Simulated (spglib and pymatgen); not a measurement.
Space group F-43m (No. 216); a = b = c = 7.1460 Å, α = β = γ = 90.00°

```
atom  site  symmetry       x       y       z
----  ----  --------  ------  ------  ------
Y       4c      -43m  0.2500  0.2500  0.2500
Ho      4a      -43m  0.0000  0.0000  0.0000
Co     16e       .3m  0.6251  0.6251  0.6251
```

All Ho atoms are moved by 0.15 Å along [111], the rest is kept.

Question: Give the symmetry of the changed crystal and its independent sites.

Answer: Trigonal, point group 3m (order 6, from 24), Pearson symbol hR6. Sites in one of the equivalent settings:

Space group R3m, hexagonal axes (No. 160); a = 5.053 Å, b = 5.053 Å, c = 12.377 Å, α = 90.00°, β = 90.00°, γ = 120.00°

```
atom  site  symmetry       x       y       z
----  ----  --------  ------  ------  ------
Y       3a        3m  0.0000  0.0000  0.7500
Ho      3a        3m  0.0000  0.0000  0.9879
Co      9b        .m  0.1665  0.3329  0.2084
Co      3a        3m  0.0000  0.0000  0.3748
```

Structure: Materials Project mp-1215908, relaxed with DFT. Worked out with spglib and pymatgen to 0.01 Å.
